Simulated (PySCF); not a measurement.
Gas-phase reaction: BCl3 + NH3 = BCl3.NH3

Computed with PySCF and rigid-rotor harmonic-oscillator thermochemistry at 1 bar. † marks an energy on the PBE0/def2-TZVP geometry and frequencies; other levels use their own. CCSD(T) freezes the core. 6-31G* has spherical d functions here. All species are closed-shell singlets. B3LYP is the form with VWN-RPA correlation. Adducts (BCl3.NH3) have no counterpoise correction, and HF, PBE, BLYP, B3LYP and PBE0 lack dispersion. BCl3.NH3: computed as isolated molecules; such fragments, hydroxides, amides, oligomers or adducts are transient or little studied in the gas. CCSD(T) isn't extrapolated to the basis-set limit; its ΔH°(298 K) is -103.9 kJ in def2-SVP and -97.0 kJ in def2-TZVPP. The harmonic model lacks anharmonicity and excited electronic states, which grow with temperature; levels with a mode under 35 cm⁻¹ are left out. Internal rotation in BCl3.NH3 is treated as a harmonic vibration of one conformer, which makes the entropy rough.

ΔH° and ΔS° at 298 K: B3LYP/6-31G* -100 kJ, -151 J/K; BLYP/def2-TZVP† -59 kJ, -151 J/K; CCSD(T)/def2-TZVPP† -97 kJ, -151 J/K; HF/6-31G* -91 kJ, -154 J/K.

With the heat capacities included, give log10 K (1 bar) at 800, 1200, 1400, 1600, 1800 K from B3LYP/6-31G*, BLYP/def2-TZVP†, CCSD(T)/def2-TZVPP†, HF/6-31G*.


| T (K) | B3LYP/6-31G* | BLYP/def2-TZVP† | CCSD(T)/def2-TZVPP† | HF/6-31G* |
|---|---|---|---|---|
| 800 | -1.2 | -4.0 | -1.5 | -2.0 |
| 1200 | -3.3 | -5.1 | -3.5 | -3.9 |
| 1400 | -3.8 | -5.4 | -4.0 | -4.4 |
| 1600 | -4.3 | -5.6 | -4.4 | -4.8 |
| 1800 | -4.6 | -5.8 | -4.7 | -5.0 |
